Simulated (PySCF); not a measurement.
Gas-phase reaction: 2 B2H6 + 2 BO + 3 N2 → 6 HBNH + O2

Energies from PySCF (xtb for GFN2), thermal terms from the rigid-rotor harmonic-oscillator model, ideal gas at 1 bar. † marks an energy on the PBE0/def2-TZVP geometry and frequencies; other levels use their own. MP2 and CCSD(T) freeze the core. Open shells (unrestricted): BO (multiplicity 2), O2 (multiplicity 3); the rest are closed-shell singlets. GFN2 has no spin-polarisation term. HBNH: computed as isolated molecules; such fragments, hydroxides, amides, oligomers or adducts are transient or little studied in the gas. MP2 isn't extrapolated to the basis-set limit; its ΔH°(298 K) is 232.5 kJ in def2-SVP and 219.6 kJ in def2-TZVPP. CCSD(T) isn't extrapolated to the basis-set limit; its ΔH°(298 K) is 237.9 kJ in def2-SVP and 225.8 kJ in def2-TZVPP. The harmonic model lacks anharmonicity and excited electronic states, which grow with temperature; levels with a mode under 35 cm⁻¹ are left out.

ΔH° and ΔS° at 298 K: CCSD(T)/def2-TZVPP† 226 kJ, 18 J/K; GFN2-xTB -312 kJ, 28 J/K; M06-2X/def2-TZVP† 180 kJ, 18 J/K; MP2/def2-SVP† 233 kJ, 18 J/K; PBE0/def2-SVP† 119 kJ, 18 J/K; PBE0/def2-TZVP 153 kJ, 18 J/K.

Problem. With the heat capacities included, give log10 K (1 bar) at 500, 800, 1000, 1200, 1800 K from CCSD(T)/def2-TZVPP†, GFN2-xTB, M06-2X/def2-TZVP†, MP2/def2-SVP†, PBE0/def2-SVP†, PBE0/def2-TZVP.

Solution. 
```
T (K)  CCSD(T)/def2-TZVPP†  GFN2-xTB  M06-2X/def2-TZVP†  MP2/def2-SVP†  PBE0/def2-SVP†  PBE0/def2-TZVP
-----  -------------------  --------  -----------------  -------------  --------------  --------------
500                  -22.3      34.3              -17.5          -23.0           -11.2           -14.7
800                  -12.9      22.7               -9.9          -13.3            -5.9            -8.1
1000                  -9.7      18.8               -7.3          -10.0            -4.1            -5.8
1200                  -7.5      16.3               -5.5           -7.8            -2.8            -4.3
1800                  -3.8      12.1               -2.5           -4.0            -0.7            -1.7
```
